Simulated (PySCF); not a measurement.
Gas-phase reaction: SnI2 + 2 HBr ⇌ SnH2 + 2 IBr

Computed with PySCF and rigid-rotor harmonic-oscillator thermochemistry at 1 bar. † marks an energy on the PBE0/def2-TZVP geometry and frequencies; other levels use their own. All species are closed-shell singlets. B3LYP is the form with VWN-RPA correlation. I, Sn: scalar-relativistic def2 core potential, no spin-orbit coupling. Br: all electrons, no relativistic terms. SnH2: computed as isolated molecules; such fragments, hydroxides, amides, oligomers or adducts are transient or little studied in the gas. The harmonic model lacks anharmonicity and excited electronic states, which grow with temperature; levels with a mode under 35 cm⁻¹ are left out. Soft modes under 120 cm⁻¹ make the harmonic entropy rough for SnI2.

ΔH° and ΔS° at 298 K: B3LYP/def2-TZVP† 394 kJ, 4 J/K; HF/def2-TZVP† 407 kJ, 4 J/K; PBE/def2-SVP 416 kJ, 5 J/K; PBE0/def2-TZVP 407 kJ, 4 J/K; r2SCAN/def2-TZVP† 419 kJ, 4 J/K.

Q: With the heat capacities included, give log10 K (1 bar) at 800, 1000, 1200, 1600, 1800 K from B3LYP/def2-TZVP†, HF/def2-TZVP†, PBE/def2-SVP, PBE0/def2-TZVP, r2SCAN/def2-TZVP†.

A: 
```
T (K)  B3LYP/def2-TZVP†  HF/def2-TZVP†  PBE/def2-SVP  PBE0/def2-TZVP  r2SCAN/def2-TZVP†
-----  ----------------  -------------  ------------  --------------  -----------------
800               -25.5          -26.4         -26.9           -26.4              -27.2
1000              -20.4          -21.1         -21.5           -21.1              -21.7
1200              -17.0          -17.5         -17.9           -17.5              -18.1
1600              -12.7          -13.1         -13.3           -13.1              -13.5
1800              -11.2          -11.6         -11.8           -11.6              -12.0
```
